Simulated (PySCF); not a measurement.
All values below come from PBE-D3(BJ)/def2-TZVP // B3LYP-D3(BJ)/def2-TZVP in PySCF. Isolated molecules, 0 K electronic values unless said otherwise. 

Reference species (SMILES): `[AlH3]` (neutral, multiplicity 1).

| Property | Value |
|---|---|
| HOMO | -7.31 eV |
| LUMO | -2.52 eV |
| HOMO–LUMO gap | 4.78 eV |

Changed species: `[SiH3][AlH][SiH3]` (2 of 3 H replaced by SiH3; the reference has 0 of 3 H replaced by SiH3).

Q: Predict the effect on the HOMO, LUMO and HOMO–LUMO gap.

A: the HOMO rises by 1.02 eV, to -6.29 eV; the LUMO falls by 0.64 eV, to -3.16 eV; the HOMO–LUMO gap falls by 1.65 eV, to 3.13 eV.
